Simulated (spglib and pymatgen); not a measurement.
Space group Pnma (No. 62); a = 12.356 Å, b = 4.438 Å, c = 12.077 Å, α = β = γ = 90.00°

| atom | site | symmetry | x | y | z |
|---|---|---|---|---|---|
| Nd | 4c | .m. | 0.1961 | 0.2500 | 0.0017 |
| Nd | 4c | .m. | 0.0162 | 0.2500 | 0.3124 |
| Te | 4c | .m. | 0.0427 | 0.7500 | 0.1236 |
| Te | 4c | .m. | 0.2744 | 0.2500 | 0.3027 |
| Te | 4c | .m. | 0.1186 | 0.2500 | 0.5569 |

All Te atoms are moved by 0.15 Å along [100], the rest is kept.

Q: Give the symmetry of the changed crystal and its independent sites.

A: Orthorhombic, point group mm2 (order 4, from 8), Pearson symbol oP20. Sites in one of the equivalent settings:

Space group Pmc2₁ (No. 26); a = 4.4379 Å, b = 12.0768 Å, c = 12.3562 Å, α = 90.00°, β = 90.00°, γ = 90.00°

```csv
atom,site,symmetry,x,y,z
Nd,2a,m..,0.0000,0.2483,0.6960
Nd,2b,m..,0.5000,0.2517,0.3040
Nd,2a,m..,0.0000,0.0624,0.0162
Nd,2b,m..,0.5000,0.5624,0.4838
Te,2a,m..,0.0000,0.3736,0.4695
Te,2b,m..,0.5000,0.1264,0.5548
Te,2a,m..,0.0000,0.0527,0.2866
Te,2b,m..,0.5000,0.5527,0.2377
Te,2a,m..,0.0000,0.3069,0.1307
Te,2b,m..,0.5000,0.1931,0.8936
```

Coordinates from mp-16380 of the Materials Project (computed, not measured). (spglib and pymatgen; tolerance 0.01 Å.)
